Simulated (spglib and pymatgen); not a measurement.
Space group P6/mmm (No. 191); a = b = 9.022 Å, c = 4.042 Å, α = β = 90.00°, γ = 120.00°

```csv
atom,site,symmetry,x,y,z
Gd,2d,-6m2,0.3333,0.6667,0.5000
Gd,1a,6/mmm,0.0000,0.0000,0.0000
Al,3f,mmm,0.0000,0.5000,0.0000
Al,6k,m2m,0.2971,0.2971,0.5000
Ni,6l,mm2,0.1807,0.3614,0.0000
```

### Question
How many optical modes are there at Γ, of which symmetry, and which show in IR and Raman spectra?

### Answer
Point group 6/mmm, 18 atoms in the primitive cell, 54 modes. Γ = 2A1g + 2A2g + 2B1g + B2g + 2E1g + 5E2g + 5A2u + 3B1u + 3B2u + 8E1u + 3E2u. Acoustic: A2u + E1u. IR active: 4A2u + 7E1u. Raman active: 2A1g + 2E1g + 5E2g. Silent: 2A2g + 2B1g + B2g + 3B1u + 3B2u + 3E2u. (Labels as in phonopy's character tables, standard setting.)

The structure is the DFT-relaxed one (GGA, GGA+U or r2SCAN) of Materials Project entry mp-1212604. (spglib and pymatgen; tolerance 0.01 Å.)
